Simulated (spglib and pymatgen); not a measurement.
**ZnCrF₆ in R-3**

```cif
data_Cr3F18Zn3
_chemical_formula_sum 'Zn3 Cr3 F18'
_space_group_name_H-M_alt 'R-3 :H'
_space_group_IT_number 148
_space_group_name_Hall '-R 3'
_cell_length_a 4.92751
_cell_length_b 4.92751
_cell_length_c 13.37741
_cell_angle_alpha 90.000
_cell_angle_beta 90.000
_cell_angle_gamma 120.000
loop_
_atom_site_label
_atom_site_type_symbol
_atom_site_symmetry_multiplicity
_atom_site_Wyckoff_symbol
_atom_site_fract_x
_atom_site_fract_y
_atom_site_fract_z
_atom_site_occupancy
Zn1 Zn 3 a 0.00000 0.00000 0.00000 1
Cr1 Cr 3 b 0.00000 0.00000 0.50000 1
F1 F 18 f 0.02032 0.37576 0.24623 1
```

**Question.** What layers does a cut along (001) meet, and what is the surface unit cell?

**Answer.** Surface mesh 4.928 Å × 4.928 Å, angle 120.0°, area 21.03 Å². The stacking repeats (up to a lateral shift) every 4.459 Å. Layers (atoms within 0.1 Å grouped), per mesh:

```json
[
 {"layer": "1", "height (Å)": "0.00", "atoms": "F3", "gap to next (Å)": "1.06"},
 {"layer": "2", "height (Å)": "1.06", "atoms": "Cr", "gap to next (Å)": "1.06"},
 {"layer": "3", "height (Å)": "2.13", "atoms": "F3", "gap to next (Å)": "1.17"},
 {"layer": "4", "height (Å)": "3.29", "atoms": "Zn", "gap to next (Å)": "1.17"}
]
```

Coordinates from mp-35311 of the Materials Project (computed, not measured). Worked out with spglib and pymatgen to 0.01 Å.
